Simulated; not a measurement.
Bond stretch in PH, singlet (an excited spin state: the ground state is a triplet).

Computed with: RKS-CAM-B3LYP = restricted CAM-B3LYP/cc-pVTZ; MRCISD+Q = FIC MRCISD+Q on CASSCF(6,5)/cc-pVTZ, frozen core; RMP2 = MP2 on RHF/cc-pVTZ, frozen core.

Energies are in eV, each relative to the lowest point of its own curve between 1.21 and 1.72 Å, where full CI is lowest.

```csv
R / Å,RKS-CAM-B3LYP,MRCISD+Q,RMP2
1.00,3.988,4.032,3.996
1.07,2.416,2.447,2.409
1.14,1.359,1.381,1.344
1.21,0.678,0.692,0.660
1.26,0.363,0.374,0.347
1.30,0.193,0.201,0.178
1.36,0.045,0.050,0.035
1.39,…,…,0.004
1.44,0.000,0.000,0.000
1.50,0.050,0.046,0.059
1.56,0.152,0.142,0.170
1.64,0.346,0.324,0.375
1.72,0.583,0.547,0.625
1.86,1.056,0.982,1.118
2.03,1.661,1.517,1.743
2.19,2.217,…,2.310
2.44,3.012,…,3.102
2.74,3.820,3.033,3.865
3.01,4.413,3.274,4.373
3.42,5.105,3.443,4.849
3.96,…,3.510,5.023
4.67,6.225,3.529,…
```

Question: Fill in the missing entries.

Answer: 
- 1.39, RKS-CAM-B3LYP: 0.010
- 1.39, MRCISD+Q: 0.013
- 2.19, MRCISD+Q: 1.978
- 2.44, MRCISD+Q: 2.564
- 3.96, RKS-CAM-B3LYP: 5.729
- 4.67, RMP2: 4.697

The restricted form behind RKS-CAM-B3LYP, RMP2 keeps the bonding electrons paired and can't separate into open-shell fragments. The T1 diagnostic of CCSD on the restricted reference of RMP2 exceeds 0.045 at 2.74 to 4.67 Å.
